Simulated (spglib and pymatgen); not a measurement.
## Rb2SbF5: one structure

```cif
data_F20Rb8Sb4
_chemical_formula_sum 'Rb8 Sb4 F20'
_space_group_name_H-M_alt 'Pnma'
_space_group_IT_number 62
_space_group_name_Hall '-P 2ac 2n'
_cell_length_a 8.55599
_cell_length_b 6.39213
_cell_length_c 12.53693
_cell_angle_alpha 90.000
_cell_angle_beta 90.000
_cell_angle_gamma 90.000
loop_
_space_group_symop_operation_xyz
  'x, y, z'
  '-x, -y, -z'
  '-x+1/2, -y, z+1/2'
  'x+1/2, y, -z+1/2'
  'x+1/2, -y+1/2, -z+1/2'
  '-x+1/2, y+1/2, z+1/2'
  '-x, y+1/2, -z'
  'x, -y+1/2, z'
loop_
_atom_site_label
_atom_site_type_symbol
_atom_site_symmetry_multiplicity
_atom_site_Wyckoff_symbol
_atom_site_fract_x
_atom_site_fract_y
_atom_site_fract_z
_atom_site_occupancy
Rb1 Rb 4 c 0.01047 0.25000 0.22769 1
Rb2 Rb 4 c 0.15260 0.25000 0.57493 1
Sb1 Sb 4 c 0.17976 0.25000 0.93650 1
F1 F 4 c 0.30603 0.25000 0.09936 1
F2 F 8 d 0.16986 0.51390 0.38298 1
F3 F 4 a 0.00000 0.00000 0.00000 1
F4 F 4 c 0.06661 0.25000 0.78751 1
```

Task: Compute the powder pattern for Cu Kα radiation (λ = 1.54184 Å).

Result: Simulated powder pattern, Cu Kα, λ = 1.54184 Å (kinematic, ideal powder, no thermal factors, no anomalous dispersion; the 30 strongest lines at most, above 1 %, up to 2θ = 90°):

| 2θ (°) | I/Imax (%) | hkl |
|---|---|---|
| 14.13 | 14 | (002) |
| 17.54 | 7.0 | (102) |
| 18.72 | 24 | (111) |
| 21.95 | 9.0 | (201) |
| 25.05 | 60 | (210) |
| 25.20 | 40 | (202) |
| 25.47 | 100 | (013) |
| 26.05 | 36 | (211) |
| 27.92 | 50 | (020) |
| 28.87 | 17 | (212) |
| 29.89 | 25 | (203) |
| 35.51 | 15 | (204) |
| 35.79 | 15 | (221) |
| 37.37 | 10 | (105) |
| 37.96 | 41 | (222) |
| 41.36 | 38 | (223) |
| 41.76 | 11 | (205) |
| 43.30 | 11 | (006) |
| 44.20 | 17 | (215) |
| 45.29 | 11 | (411) |
| 47.09 | 13 | (412) |
| 47.68 | 11 | (230) |
| 47.92 | 17 | (033) |
| 50.68 | 10 | (216) |
| 50.98 | 7.5 | (225) |
| 52.31 | 14 | (026) |
| 53.59 | 9.3 | (422) |
| 56.24 | 14 | (423) |
| 57.69 | 12 | (040) |
| 71.44 | 11 | (613) |

The structure is the DFT-relaxed one (GGA, GGA+U or r2SCAN) of Materials Project entry mp-1209567. By spglib and pymatgen, symprec 0.01 Å.
